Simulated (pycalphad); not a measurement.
**Effect of Cu content in Zn-Cu**

Computed with pycalphad from the COST 507 light-alloy database (1999), at 1 atm. No gas phase is included, though pure Zn would boil below 989 °C. These are 1990s assessments: newer ones move some temperatures and phases. Amounts are mole fractions of atoms.

| alloy | liquidus (°C) | first solid | solidus (°C) | phases at 127 °C |
|---|---|---|---|---|
| Zn-13Cu (at.%) | 618 | BCC_A2 | 432 | HCP_A3 0.88, HCP_ZN 0.12 |
| Zn-26Cu (at.%) | 766 | CUZN_GAMMA | 665 | HCP_A3 0.59, CUZN_GAMMA 0.41 |
| Zn-39Cu (at.%) | 833 | CUZN_GAMMA | 825 | CUZN_GAMMA 1.00 |
| Zn-52Cu (at.%) | 872 | BCC_A2 | 864 | BCC_B2 1.00 |
| Zn-78Cu (at.%) | 989 | FCC_A1 | 965 | FCC_A1 1.00 |

Database names, with the compositions (at.%) that they take in these runs: CUZN_GAMMA: Zn 61-69 Cu 31-39. FCC_A1 is fcc; BCC_A2 is bcc; BCC_B2 is ordered bcc (B2); HCP_A3 is hcp; HCP_ZN is hcp (Zn). In Cu-Zn the hcp model also describes the ε phase near CuZn₄.
